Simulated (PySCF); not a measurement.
Ligand exchange on a metal centre used in film growth or etching (Zr OH-H). Isolated molecules, 0 K electronic values unless said otherwise. One relaxed conformer stands for each flexible species; it need not be the lowest. In the def2 sets, heavy atoms carry core potentials. All members: neutral, multiplicity 1. Level: B3LYP-D3(BJ)/def2-TZVP // PBE-D3(BJ)/def2-SVP (PySCF), beside PBE-D3(BJ)/def2-TZVP // PBE-D3(BJ)/def2-SVP (PySCF) at the same geometries. B3LYP has the VWN-RPA correlation part, as in Gaussian. 

| species | HOMO–LUMO gap, PBE (eV) | HOMO–LUMO gap, B3LYP-D3(BJ) (eV) |
|---|---|---|
| [Zr(H)4] | 3.69 | 5.58 |
| [Zr(OH)(H)3] | 3.97 | 5.77 |
| [Zr(OH)2(H)2] | 4.01 | 5.80 |
| [Zr(OH)3(H)] | 5.15 | 6.97 |
| [Zr(OH)4] | 6.13 | withheld |

Question: Fit y = a + b·x, y being the HOMO–LUMO gap at the first level, to the 4 complete rows by least squares, with x = the PBE value in eV. Give a, b and the rms residual, and predict the withheld value.

Answer: Means of the 4 rows: x̄ = 4.205, ȳ = 6.03 eV. Σ(x − x̄)² = 1.2515 and Σ(x − x̄)(y − ȳ) = 1.226, so b = 0.980 and a = ȳ − b·x̄ = 1.909 eV. The rms residual is 0.037 eV. At x = 6.13 the line gives 7.92 eV, outside the range of the fitted rows. The run for [Zr(OH)4] gave 7.89 eV, so the line is off by 0.03 eV, within twice the rms residual.

Codes: PySCF.
